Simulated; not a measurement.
Input and output of a self-consistent single point for MnS (R3m, 4 atoms in the cell) (unnamed code)

Method of the run: PBE (plane waves, PAW; the unnamed code).

This input was run:

Input for the unnamed code:
```yaml
crystal:
  lattice:
    - [5.246100, 2.623050, 2.623050]
    - [2.623050, 5.246100, 2.623050]
    - [2.623050, 2.623050, 5.246100]
  atoms:
    - { symbol: Mn, position: [0.002751, 0.002751, 0.002751], spin: 5.0 }
    - { symbol: Mn, position: [0.500000, 0.500000, 0.500000], spin: -5.0 }
    - { symbol: S, position: [0.250000, 0.250000, 0.250000] }
    - { symbol: S, position: [0.750000, 0.750000, 0.750000] }
basis:
  ecutwfc: 420.0
kpoints:
  mp_grid:
    grid: [5, 5, 5]
hamiltonian:
  xc: pbe
  pseudopotentials:
    kind: paw
magnetization:
  spin_polarized: true
scf:
  occupations:
    method: fermi_dirac
    width: 0.02
output:
  forces: true
  eigenvalues: true
  stress: true
```

Output, abridged:

```
WARN dft: RAYON_NUM_THREADS=1 ignored (pool sized by the plan → 1); use --threads N
basis.fft_grid_basis auto: the FFT boxes are laid along the combinations [[1, 0, -1], [0, 1, -1], [0, 0, 1]] of the cell's own vectors, 3.710, 3.710 and 6.425 …
Pseudopotentials: kind: paw
Pseudopotential: Mn, paw, valence charge 15
Pseudopotential: S, paw, valence charge 6
Crystal: 4 atoms, lattice volume = 72.190 Å³
Basis set: ecut = 420 eV, 1443 PW (Γ), FFT grids on a1−a3, a2−a3, a3, exchange–correlation on 50×50×90 points (8 copies of the dense FFT grid, shifted against one another)
Bands: 32, of which v1, the nominal top of the filled ones, is band 21 counted from 1 (20 counted from 0)
Symmetry: 6 space group operations
Space group: R3m (ITA 160), of the structure as read, at distance tolerance 4.2e-5 Å
Magnetic group: BNS 160.65 (UNI 1295), of the structure as read, at distance tolerance 4.2e-5 Å
k-points: 19 of 125 (time reversal used)
Initial density: superposition of atomic densities (chi_scale 0.1, normalization cell, long waves kept (reshape's long-wave potential 0.01 eV rms))
Starting moments: Σ|m| = 10 μB on 2 of 4 sites
Starting magnetic order: compensated ferrimagnet; no operation exchanges its spin sublattices
Initial wavefunctions: pseudopotential atomic-orbital guess
Eigensolver: davidson
Functional: x = pbe(κ = 0.804, μ = 0.2195149727645171), c = pbe(β = 0.06672455060314922)
SCF iter   1: F=—  HF=-9603.752115 eV  |F-HF|=—  |Δ(HF+E_count)|=         —  Δρ=4.43e-2 (↑4.43e-2 ↓4.43e-2)  dr2=4.25e0  dr2_m=9.04e-2  M=0.000 μB ∫|m|=8.976 μB  β_m=0.30  ethr=3.10e-3  ⟨swp⟩=4.1  Hψ=4548  notcnv=0
Mixer restart at iter 1: flushing history
all-band conjugate gradients solve this SCF's bands
preconditioner: auto → Resta (q_TF=auto, 2.493 Å⁻¹)
spin=Collinear: Resta preconditioning applied to the charge; magnetization (m = ρ↑ − ρ↓) channel mixes plain (no charge-response kernel on spin).
SCF iter   2: F=—  HF=-9603.657165 eV  |F-HF|=—  |Δ(HF+E_count)|=   9.50e-2  Δρ=2.16e-2 (↑2.16e-2 ↓2.16e-2)  dr2=9.22e-1  dr2_m=7.81e-2  M=0.000 μB ∫|m|=9.009 μB  β_m=0.41  ethr=3.10e-3  ⟨swp⟩=3.2  Hψ=2321  notcnv=0  defer=186
SCF iter   3: F=—  HF=-9603.840315 eV  |F-HF|=—  |Δ(HF+E_count)|=   1.83e-1  Δρ=1.05e-2 (↑1.05e-2 ↓1.05e-2)  dr2=1.09e-1  dr2_m=4.75e-2  M=0.000 μB ∫|m|=8.979 μB  β_m=0.70  ethr=2.20e-3  ⟨swp⟩=2.4  Hψ=1938  notcnv=0  defer=184
SCF iter   4: F=—  HF=-9603.865299 eV  |F-HF|=—  |Δ(HF+E_count)|=   2.50e-2  Δρ=2.85e-3 (↑2.85e-3 ↓2.84e-3)  dr2=1.52e-2  dr2_m=3.43e-4  M=0.000 μB ∫|m|=8.961 μB  β_m=0.78  ethr=2.58e-4  ⟨swp⟩=2.8  Hψ=2038  notcnv=0  defer=184
SCF iter   5: F=—  HF=-9603.869008 eV  |F-HF|=—  |Δ(HF+E_count)|=   3.71e-3  Δρ=6.15e-4 (↑6.13e-4 ↓6.15e-4)  dr2=9.26e-4  dr2_m=5.16e-6  M=0.000 μB ∫|m|=8.968 μB  β_m=0.89  ethr=3.62e-5  ⟨swp⟩=2.4  Hψ=2062  notcnv=0  defer=190
SCF iter   6: F=—  HF=-9603.869490 eV  |F-HF|=—  |Δ(HF+E_count)|=   4.82e-4  Δρ=1.51e-4 (↑1.37e-4 ↓1.51e-4)  dr2=5.27e-5  dr2_m=9.44e-7  M=0.000 μB ∫|m|=8.970 μB  β_m=0.95  ethr=2.20e-6  ⟨swp⟩=2.0  Hψ=1858  notcnv=0  defer=190
SCF iter   7: F=—  HF=-9603.869515 eV  |F-HF|=—  |Δ(HF+E_count)|=   2.53e-5  Δρ=3.95e-5 (↑3.28e-5 ↓3.95e-5)  dr2=2.52e-6  dr2_m=1.10e-7  M=0.000 μB ∫|m|=8.970 μB  β_m=0.95  ethr=1.25e-7  ⟨swp⟩=2.0  Hψ=1698  notcnv=0  defer=190
SCF iter   8: F=—  HF=-9603.869517 eV  |F-HF|=—  |Δ(HF+E_count)|=   1.90e-6  Δρ=3.29e-5 (↑3.29e-5 ↓3.03e-5)  dr2=1.91e-6  dr2_m=9.81e-8  M=0.000 μB ∫|m|=8.970 μB  β_m=0.73  ethr=6.00e-9  ⟨swp⟩=2.0  Hψ=1995  notcnv=0  defer=190
SCF iter   9: F=—  HF=-9603.869517 eV  |F-HF|=—  |Δ(HF+E_count)|=   3.27e-7  Δρ=3.31e-6 (↑2.80e-6 ↓3.31e-6)  dr2=1.15e-8  dr2_m=1.49e-9  M=0.000 μB ∫|m|=8.970 μB  β_m=0.87  ethr=4.55e-9  ⟨swp⟩=2.2  Hψ=1805  notcnv=0  defer=190
SCF iter  10: F=-9603.869517 eV  HF=-9603.869517 eV  |F-HF|=9.00e-10  |Δ(HF+E_count)|=   3.47e-8  Δρ=8.61e-7 (↑7.09e-7 ↓8.61e-7)  dr2=1.21e-9  dr2_m=7.49e-11  M=0.000 μB ∫|m|=8.970 μB  ethr=2.73e-11  ⟨swp⟩=7.4  Hψ=5492  notcnv=0
SCF 1 converged in 10 iterations: F = -9603.869517 eV  dr2 = 1.21e-9
SCF converged after 10 iterations
Magnetization: 0.0000 μB (21.0000 up, 21.0000 down)
Absolute magnetization: 8.9727 μB (∫|ρ↑−ρ↓|, with the PAW one-centre terms)
Spin contamination: 4.7008 ħ² per cell (⟨S²⟩ above its minimum at these occupations)
Per-site moments (μB) at R_I (Å): [(4.177093806833694, 1.0702341753762807), (-4.1906607433439795, 1.082008125), (-0.003937623294996794, 1.082008125), (0.004086500458321998, 1.0702341753762807)]
Free energy (F): -9603.869517 eV
Harris-Foulkes:  -9603.869517 eV  (|F-HF|=9.00e-10)
Internal energy: -9603.869517 eV  (E = F + TS)
E sigma→0 (E₀):  -9603.869517 eV
Fermi energy:    9.982185 eV
--- Per-component energies (eV) ---
  E_band       = -604.515935
  E_kinetic    = 811.233096
  E_local      = -4958.231847  (includes V_loc(G=0)·N_el)
  E_nonlocal   = 562.557038
  E_hartree    = 2033.947813
  E_xc         = -415.304534
  E_vxc        = -457.423967  (∫ρ·V_xc dr)
  E_paw        = -3815.899438  (= ΣΔE_a)
  E_vpaw       = -630.547299  (= ΣTr[D̂ρ^β])
  E_aug_tail   = -0.000016  (compensation charges beyond the density's cutoff)
  E_ewald      = -3822.171628
  E_smearing   = -0.000000  (= −TS)
  E_closure    = -0.000000  (closes the sum)
  Σ components = -9603.869517   (vs F -9603.869517, Δ=0.00e0)
--- Forces (eV/Å), atoms counted from 1 ---
  atom   1  Mn    -0.11467877    -0.11467877    -0.11467877
  atom   2  Mn     0.05606124     0.05606124     0.05606124
  atom   3  S      0.02653096     0.02653096     0.02653096
  atom   4  S      0.03208274     0.03208274     0.03208274
  max |Σ_I F_I| component: 3.82e-6 eV/Å
--- Stress (GPa, compression-positive) ---
       -4.409463      -0.265230      -0.265230
       -0.265230      -4.409463      -0.265230
       -0.265230      -0.265230      -4.409463
  P = ⅓ Tr σ = -4.4095 GPa (-44.095 kbar)
  The stress holds the Pulay correction. Without it, at fixed plane waves, as pw.x and ABINIT print it: P = -4.4478 GPa
--- Band table (eV; the first three rows and the last of 38) ---
  k-point 0 ↑: bands = ["-71.8087", "-67.1695", "-40.5652", "-40.5596", "-40.5596", "-36.0144", "-36.0144", "-36.0019", "-4.2844", "-3.0052", "3.4197", "5.6869", "5.6869", "6.9564", "6.9564", "7.1298", "8.2834", "8.2834", "8.2927", "8.4192", [...]
  k-point 1 ↑: bands = ["-71.8086", "-67.1693", "-40.5650", "-40.5615", "-40.5601", "-36.0169", "-36.0150", "-36.0015", "-3.9528", "-2.9202", "3.9126", "5.3611", "5.7462", "5.9897", "6.7311", "6.9259", "7.1078", "7.6758", "7.8794", "8.6886", [...]
  k-point 2 ↑: bands = ["-71.8085", "-67.1692", "-40.5646", "-40.5645", "-40.5609", "-36.0212", "-36.0161", "-36.0009", "-3.2526", "-2.8191", "4.2577", "4.5920", "5.0860", "5.7331", "5.9869", "6.6530", "6.9941", "7.3776", "7.5948", "8.7282", [...]
  k-point 18 ↓: bands = ["-71.8074", "-67.1713", "-40.5636", "-40.5602", "-40.5588", "-36.0190", "-36.0171", "-36.0035", "-3.5997", "-3.3740", "4.7210", "4.9835", "5.8738", "5.9841", "6.6420", "6.6448", "7.0468", "7.6413", "7.9667", "8.4465", [...]
```

The run converged in 10 iterations.

The starting cell has typed, rounded lattice constants, without a prior relaxation at this level. Its lattice was rescaled by up to half a per cent. One atom was moved a little off its site on purpose. The magnetic order is the one reached from the typed start; others were not searched systematically. With a pressure of about -4 GPa the cell is away from its equilibrium volume at this level. The unnamed code's pressure includes its estimate of the finite-basis (Pulay) stress.
